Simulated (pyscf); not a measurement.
PySCF, gas phase, ωB97X-D3(BJ)/def2-SVP geometries.

Question: `[OH][Ge]([OH])([OH])[OH]` + `[CH2]=[CH2]` → `[CH3][CH2][O][Ge]([OH])([OH])[OH]`
Surface: singlet. Broken: H–O. Formed: C–O, C–H. Give ΔE‡ and ΔE from PBE0-D3(BJ)/def2-TZVP, relative to the separated reactants.

Answer: ΔE‡ = 2.00 eV, ΔE = -0.87 eV. ωB97M-D3(BJ)/def2-TZVP gives 2.18 eV and -0.70 eV. Zero-point energy shifts the barrier by -0.05 eV. It is an addition across a multiple bond or ene-type step, with an imaginary mode of 1935i cm⁻¹. On the reactant side the descent ends in a complex, 0.22 eV under the separated species and 2.39 eV under the saddle at ωB97X-D3(BJ)/def2-TZVP. This is the saddle that the search found; another between the same sides may lie lower. Elements up to Kr have no core potential and no relativistic terms here.
